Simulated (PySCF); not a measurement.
Gas-phase reaction: 2 H3SiCCH + 4 C4H10 (isobutane) + 3 SiH4 = 5 Si(CH3)4

Method: PySCF energies (xtb for GFN2) plus ideal-gas RRHO corrections (1 bar). † marks an energy on the PBE0/def2-TZVP geometry and frequencies; other levels use their own. MP2 freezes the core. 6-31G* has spherical d functions here. All species are closed-shell singlets. B3LYP is the form with VWN-RPA correlation. MP2 isn't extrapolated to the basis-set limit; its ΔH°(298 K) is -941.8 kJ in def2-SVP and -1106.4 kJ in def2-TZVPP. The harmonic model lacks anharmonicity and excited electronic states, which grow with temperature; levels with a mode under 35 cm⁻¹ are left out. Internal rotation in C4H10 (isobutane), Si(CH3)4 is treated as a harmonic vibration of one conformer, which makes the entropy rough.

ΔH° and ΔS° at 298 K: B3LYP/6-31G* -946 kJ, -533 J/K; GFN2-xTB 10 kJ, -474 J/K; HF/6-31G* -882 kJ, -540 J/K; MP2/def2-SVP† -942 kJ, -538 J/K.

**Question.** With the heat capacities included, give log10 K (1 bar) at 600, 1200, 1600, 1800, 2500 K from B3LYP/6-31G*, GFN2-xTB, HF/6-31G*, MP2/def2-SVP†.

**Answer.** 
```json
[
 {"T (K)": "600", "B3LYP/6-31G*": "55.4", "GFN2-xTB": "-25.1", "HF/6-31G*": "49.4", "MP2/def2-SVP†": "54.8"},
 {"T (K)": "1200", "B3LYP/6-31G*": "15.8", "GFN2-xTB": "-23.6", "HF/6-31G*": "12.8", "MP2/def2-SVP†": "15.5"},
 {"T (K)": "1600", "B3LYP/6-31G*": "6.2", "GFN2-xTB": "-23.1", "HF/6-31G*": "4.0", "MP2/def2-SVP†": "6.0"},
 {"T (K)": "1800", "B3LYP/6-31G*": "3.0", "GFN2-xTB": "-22.8", "HF/6-31G*": "1.1", "MP2/def2-SVP†": "2.9"},
 {"T (K)": "2500", "B3LYP/6-31G*": "-3.9", "GFN2-xTB": "-22.2", "HF/6-31G*": "-5.3", "MP2/def2-SVP†": "-4.0"}
]
```
